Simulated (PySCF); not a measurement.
Gas-phase reaction: 2 SnHCl + Cl₂ ⇌ SnH₂ + SnCl₄

Computed with PySCF and rigid-rotor harmonic-oscillator thermochemistry at 1 bar. † marks an energy on the PBE0/def2-TZVP geometry and frequencies. CCSD(T) freezes the core. All species are closed-shell singlets. B3LYP is the form with VWN-RPA correlation. Sn: scalar-relativistic def2 core potential, no spin-orbit coupling. SnHCl, SnH₂: computed as isolated molecules; such fragments, hydroxides, amides, oligomers or adducts are transient or little studied in the gas. CCSD(T) isn't extrapolated to the basis-set limit; its ΔH°(298 K) is -326.0 kJ in def2-SVP and -305.8 kJ in def2-TZVPP. The harmonic model lacks anharmonicity and excited electronic states, which grow with temperature; levels with a mode under 35 cm⁻¹ are left out. Soft modes under 120 cm⁻¹ make the harmonic entropy rough for SnCl₄.

ΔH° and ΔS° at 298 K: B3LYP/def2-TZVP† -251 kJ, -173 J/K; BLYP/def2-TZVP† -222 kJ, -173 J/K; CCSD(T)/def2-SVP† -326 kJ, -173 J/K; PBE/def2-TZVP† -257 kJ, -173 J/K; PBE0/def2-QZVP† -284 kJ, -173 J/K; LDA/def2-TZVP† -289 kJ, -173 J/K.

### Question
With the heat capacities included, give log10 K (1 bar) at 500, 1200, 1600, 1800, 2000 K from B3LYP/def2-TZVP†, BLYP/def2-TZVP†, CCSD(T)/def2-SVP†, PBE/def2-TZVP†, PBE0/def2-QZVP†, LDA/def2-TZVP†.

### Answer
```
T (K)  B3LYP/def2-TZVP†  BLYP/def2-TZVP†  CCSD(T)/def2-SVP†  PBE/def2-TZVP†  PBE0/def2-QZVP†  LDA/def2-TZVP†
-----  ----------------  ---------------  -----------------  --------------  ---------------  --------------
500                17.3             14.2               25.1            17.8             20.7            21.3
1200                2.3              1.0                5.6             2.5              3.7             4.0
1600               -0.3             -1.2                2.2            -0.1              0.8             1.0
1800               -1.1             -2.0                1.0            -1.0             -0.2             0.0
2000               -1.8             -2.6                0.2            -1.7             -0.9            -0.8
```
